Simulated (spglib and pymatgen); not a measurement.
Space group P2₁2₁2₁ (No. 19); a = 4.027 Å, b = 7.189 Å, c = 13.796 Å, α = β = γ = 90.00°

```tsv
atom	site	symmetry	x	y	z
Si	4a	1	0.0245	0.6638	0.0108
Cl	4a	1	0.5266	0.0510	0.0882
Cl	4a	1	0.0263	0.5576	0.1497
```

In the conventional cell, repeated periodically, the Si atom at (0.0245, 0.6638, 0.0108) of the first cell is removed; no atom relaxes.

**Question.** Which space group has the crystal after this change?

**Answer.** Triclinic, point group 1 (order 1, from 4), Pearson symbol aP11. Geometry alone; nothing is said of energy. Sites in one of the equivalent settings:

Space group P1 (No. 1); a = 4.0271 Å, b = 7.1894 Å, c = 13.7962 Å, α = β = γ = 90.00°

```tsv
atom	site	symmetry	x	y	z
Si	1a	1	0.4755	0.3362	0.5108
Si	1a	1	0.9755	0.1638	0.4893
Si	1a	1	0.5245	0.8362	0.9892
Cl	1a	1	0.4734	0.5510	0.4118
Cl	1a	1	0.0266	0.4490	0.9118
Cl	1a	1	0.9734	0.9490	0.5882
Cl	1a	1	0.5266	0.0510	0.0882
Cl	1a	1	0.4737	0.4424	0.6497
Cl	1a	1	0.0263	0.5576	0.1497
Cl	1a	1	0.9737	0.0576	0.3503
Cl	1a	1	0.5263	0.9424	0.8503
```

The structure is the DFT-relaxed one (GGA, GGA+U or r2SCAN) of Materials Project entry mp-29174. Analysis: spglib and pymatgen, 0.01 Å.
